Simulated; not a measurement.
**Parameter sweep on CdNi3N (Pm-3m, 5 atoms in the cell)**

```yaml
crystal:
  lattice:
    - [3.82154, 0.00000, 0.00000]
    - [0.00000, 3.82154, 0.00000]
    - [0.00000, 0.00000, 3.82154]
  atoms:
    - { symbol: Cd, position: [0.00000, 0.00000, 0.00000] }
    - { symbol: Ni, position: [0.50000, 0.50000, 0.00000] }
    - { symbol: Ni, position: [0.00000, 0.50000, 0.50000] }
    - { symbol: Ni, position: [0.50000, 0.00000, 0.50000] }
    - { symbol: N, position: [0.50000, 0.50000, 0.50000] }
```

Base run A: PBEsol, default PAW files made with PBE, self-consistent single point.

Its settings: basis.ecutwfc = 30.9 Ry; kpoints.mp_grid.grid = 6 6 6; kpoints.mp_grid.shift = 0.5 0.5 0.5; hamiltonian.xc = pbesol; hamiltonian.pseudopotentials = {kind: paw} (the program's default PAW files); scf.occupations.method = gaussian; scf.occupations.width = 0.0037 Ry.

The starting cell comes from a database of computed structures (which also holds hypothetical and non-ambient phases and stackings), without a prior relaxation at this level. Spin polarisation is off; with an odd number of electrons in the cell that forces a metal, and a magnetic state may lie lower. In the base run, with a pressure of about -4 GPa the cell is away from its equilibrium volume at this level. The program's pressure includes its estimate of the finite-basis (Pulay) stress.

ΔF is the free energy per atom less that of run A. 

Run A gave: pressure (GPa) -3.87; TS (meV/atom) 1.7.

Runs:
- B: scf.occupations.width, scf.occupations.method = 0.0147 Ry, gaussian
- C: scf.occupations.width, scf.occupations.method = 0.022 Ry, gaussian
- D: scf.occupations.width, scf.occupations.method = 0.0147 Ry, fermi_dirac
- E: scf.occupations.width, scf.occupations.method = 0.022 Ry, fermi_dirac
- F: scf.occupations.width, scf.occupations.method = 0.0073 Ry, methfessel_paxton
- G: scf.occupations.width, scf.occupations.method = 0.0147 Ry, methfessel_paxton
- H: scf.occupations.width, scf.occupations.method = 0.0147 Ry, cold
- I: scf.occupations.width, scf.occupations.method = 0.022 Ry, cold
- J: scf.occupations.width, scf.occupations.method = default, tetrahedron

Question: What does run I change against A?

Answer: The free energy goes up by 5.4 meV/atom and the pressure goes from -3.87 to -4.02 GPa.

```csv
run,ΔF (meV/atom),pressure (GPa),TS (meV/atom)
A,0.00,-3.87,1.7
B,-6.9,-3.74,13.8
C,-15.4,-3.55,30.9
D,-45.0,-2.99,86.9
E,-97.4,-1.99,186.1
F,0.17,-3.89,0.9
G,0.25,-3.93,-1.2
H,2.2,-4.00,-6.0
I,5.4,-4.02,-11.3
J,-0.78,-3.88,0.5
```

Keys are those of the program.
